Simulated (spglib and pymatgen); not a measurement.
Film: Cs2NaMoF6, Fm-3m (No. 225), a = b = c = 8.8204 Å, α = β = γ = 90.00°.

Substrate: Pt, Fm-3m (No. 225), a = b = c = 3.9432 Å, α = β = γ = 90.00°; face (001).

Find a small coincidence cell for low-index faces of Cs2NaMoF6 on Pt (001), and its misfit.

Several could match; the one computed here: lattice matching after Zur and McGill, cells up to 250 Å², about 3 % in length and 1 % in angle, strain as put on the film; geometry alone, chemistry at the interface ignored.

```json
[
 {"film face": "(001)", "film meshes": "1", "substrate meshes": "5", "area (Å²)": "38.9", "side 1 (Å)": "6.23", "side 2 (Å)": "6.23", "angle (°)": "90.0", "strain 1 (%)": "-0.0", "strain 2 (%)": "-0.0"},
 {"film face": "(110)", "film meshes": "none", "substrate meshes": "–", "area (Å²)": "–", "side 1 (Å)": "–", "side 2 (Å)": "–", "angle (°)": "–", "strain 1 (%)": "–", "strain 2 (%)": "–"},
 {"film face": "(111)", "film meshes": "none", "substrate meshes": "–", "area (Å²)": "–", "side 1 (Å)": "–", "side 2 (Å)": "–", "angle (°)": "–", "strain 1 (%)": "–", "strain 2 (%)": "–"},
 {"film face": "(211)", "film meshes": "2", "substrate meshes": "25", "area (Å²)": "194.4", "side 1 (Å)": "6.23", "side 2 (Å)": "31.17", "angle (°)": "90.0", "strain 1 (%)": "-0.0", "strain 2 (%)": "+2.0"}
]
```

Pt: Structure: Materials Project mp-126, relaxed with DFT.

Coordinates from mp-1110968 of the Materials Project (computed, not measured). Analysis: spglib and pymatgen, 0.01 Å.
